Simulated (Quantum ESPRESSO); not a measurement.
Input and output of a self-consistent single point for a sheet of PtSe2 (3 atoms in the cell) (Quantum ESPRESSO).

Level of theory: RPBE, SSSP 1.1.2 efficiency (PBE) pseudopotentials (plane waves; Quantum ESPRESSO).

```yaml
crystal:
  lattice:
    - [3.66767, 0.00000, 0.00000]
    - [-1.83384, 3.17630, 0.00000]
    - [0.00000, 0.00000, 16.98204]
  atoms:
    - { symbol: Pt, position: [0.98666, 0.01475, 0.50323] }
    - { symbol: Se, position: [0.36164, 0.67708, 0.58400] }
    - { symbol: Se, position: [0.65169, 0.30817, 0.41277] }
```

Reference input (self-consistent single point, DFT, PBE, plane waves, SSSP 1.1.2 efficiency (PBE) pseudopotentials): ecutwfc = 40 Ry; ecutrho = 320 Ry; occupations = smearing; smearing = marzari-vanderbilt; degauss = 0.019992 Ry; potentials = {Pt: pt_pbe_v1.4.uspp.F.UPF, Se: Se_pbe_v1.uspp.F.UPF}; K_POINTS = automatic 8 8 1 0 0 0; conv_thr = 1e-11 Ry; mixing_beta = 0.2. This run's input differs from it in these lines:

```diff
@@ -16,2 +16,3 @@
   degauss = 0.019992
+  input_dft = 'rpbe'
 /
```

Output (repeated stretches shortened):

```
     Self-consistent Calculation

     iteration #  1     ecut=    40.00 Ry     beta= 0.20

     negative rho (up, down):  1.819E-01 0.000E+00

     WARNING: integrated charge=    28.00029512, expected=    28.00000000

     total energy              =    -297.90845654 Ry
     estimated scf accuracy    <       1.96373629 Ry

     iteration #  2     ecut=    40.00 Ry     beta= 0.20
     Minimization algorithm failed to find Fermi energy: reverting to bisection
     Possible cause: smearing is larger than the electronic band-gap.

     negative rho (up, down):  1.805E-01 0.000E+00

   [... lines left out ...]

     iteration # 16     ecut=    40.00 Ry     beta= 0.20
     Minimization algorithm failed to find Fermi energy: reverting to bisection
     Possible cause: smearing is larger than the electronic band-gap.

     negative rho (up, down):  1.760E-01 0.000E+00

     total energy              =    -298.15776332 Ry
     estimated scf accuracy    <          2.4E-11 Ry

     iteration # 17     ecut=    40.00 Ry     beta= 0.20
     Minimization algorithm failed to find Fermi energy: reverting to bisection
     Possible cause: smearing is larger than the electronic band-gap.

     negative rho (up, down):  1.760E-01 0.000E+00
     End of self-consistent calculation

     the Fermi energy is    -0.1581 ev

!    total energy              =    -298.15776343 Ry
     estimated scf accuracy    <          5.7E-12 Ry
     smearing contrib. (-TS)   =       0.00160545 Ry
     internal energy E=F+TS    =    -298.15936888 Ry

     convergence has been achieved in  17 iterations

     negative rho (up, down):  1.760E-01 0.000E+00

     Forces acting on atoms (cartesian axes, Ry/au):

     atom    1 type  1   force =     0.06371754   -0.02275524   -0.04514647
     atom    2 type  2   force =    -0.04666135   -0.00157769   -0.00251846
     atom    3 type  2   force =    -0.01705619    0.02433293    0.04766493

     Total force =     0.109348     Total SCF correction =     0.000006

     negative rho (up, down):  1.760E-01 0.000E+00
          total   stress  (Ry/bohr**3)                   (kbar)     P=       -2.61
   0.00005845   0.00003672  -0.00005341            8.60        5.40       -7.86
   0.00003672   0.00000307  -0.00005592            5.40        0.45       -8.23
  -0.00005341  -0.00005592  -0.00011470           -7.86       -8.23      -16.87

   JOB DONE.
```

The run converged in 17 iterations. Against the reference run the largest force goes from 2.071 to 2.091 eV/Å. The full log also holds: “WARNING: integrated charge=    28.00029512, expected=    28.00000000”. The full log also holds: “WARNING: integrated charge=    28.00023923, expected=    28.00000000”.

The starting cell was generated: these elements placed on a structure prototype, without a prior relaxation; it need not be a known phase or ordering of this composition. Its atoms were displaced at random. Spin polarisation is off. Forces in this geometry exceed 1 eV/Å.

Cost on one core of a shared machine: roughly 3 min.
